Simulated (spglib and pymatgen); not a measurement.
Consider the following.

```yaml
crystal:
  lattice:
    - [-2.59339, 2.59339, 5.13063]
    - [2.59339, -2.59339, 5.13063]
    - [2.59339, 2.59339, -5.13063]
  atoms:
    - { symbol: Pr, position: [0.00000, 0.00000, 0.00000] }
    - { symbol: Sm, position: [0.75000, 0.25000, 0.50000] }
    - { symbol: Sm, position: [0.25000, 0.75000, 0.50000] }
    - { symbol: Sm, position: [0.50000, 0.50000, 0.00000] }
```

Question: Reduce this cell to its standard setting and name the space group.

Answer: Tetragonal, point group 4/mmm, Pearson symbol tI8; the primitive cell holds 4 atoms. Sites, in one of the equivalent choices of origin:

Space group I4/mmm (No. 139); a = 5.1868 Å, b = 5.1868 Å, c = 10.2613 Å, α = 90.00°, β = 90.00°, γ = 90.00°

| atom | site | symmetry | x | y | z |
|---|---|---|---|---|---|
| Pr | 2a | 4/mmm | 0.0000 | 0.0000 | 0.0000 |
| Sm | 4d | -4m2 | 0.0000 | 0.5000 | 0.2500 |
| Sm | 2b | 4/mmm | 0.0000 | 0.0000 | 0.5000 |

The structure is the DFT-relaxed one (GGA, GGA+U or r2SCAN) of Materials Project entry mp-975812. By spglib and pymatgen, symprec 0.01 Å.
